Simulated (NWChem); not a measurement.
Molecule: tetraantimony (Sb$_{4}$); SMILES [Sb]12[Sb]3[Sb]1[Sb]32

```xyz
4

Sb     0.8730     1.1662    -0.9393
Sb    -0.7167    -1.1729    -1.0560
Sb     1.0877    -0.7936     1.0916
Sb    -1.2439     0.8003     0.9038
```
Atoms are numbered in this order, from 1.

Level: PBE0/def2-SVP with def2 effective core potentials on Sb (NWChem), optimised geometry, unscaled harmonic frequencies. def2 effective core potentials on Sb; no spin-orbit coupling.

Task: List the harmonic frequencies with IR intensities, and the thermochemistry.

Result: 
```json
[
 {"frequency (cm⁻¹)": "141", "IR intensity (km/mol)": "0.0"},
 {"frequency (cm⁻¹)": "141", "IR intensity (km/mol)": "0.0"},
 {"frequency (cm⁻¹)": "184", "IR intensity (km/mol)": "0.2"},
 {"frequency (cm⁻¹)": "184", "IR intensity (km/mol)": "0.2"},
 {"frequency (cm⁻¹)": "184", "IR intensity (km/mol)": "0.2"},
 {"frequency (cm⁻¹)": "249", "IR intensity (km/mol)": "0.0"}
]
```

The zero-point energy is 1.5 kcal/mol and the thermal correction to the enthalpy at 298.15 K (with zero-point energy) is 6.2 kcal/mol. The heat capacity Cv is 17.1 cal/(mol K) and the entropy at 298.15 K and 1 atm (symmetry number 12) comes out as 85.7 cal/(mol K).

Rigid rotor and harmonic oscillator.
